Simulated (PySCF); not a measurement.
Method: B3LYP-D3(BJ)/def2-TZVP run with PySCF. All species are isolated molecules in the gas phase. B3LYP has the VWN-RPA correlation part, as in Gaussian. Excitations are Tamm–Dancoff values on a coarser integration grid. The basis has no diffuse functions, so Rydberg states are missing or too high.

Reference species (SMILES): `[H]/B=C/C` (neutral, multiplicity 1).

The S1 oscillator strength is 0.000 and the T1 excitation (TDA) is 2.49 eV. The HOMO is -6.07 eV.

Changed species: `C=BC`.

What does the change do to the S1 oscillator strength, T1 excitation (TDA) and HOMO?

the S1 oscillator strength is nearly the same; the T1 excitation (TDA) rises by 0.61 eV, to 3.10 eV; the HOMO goes up by 0.10 eV, to -5.97 eV.
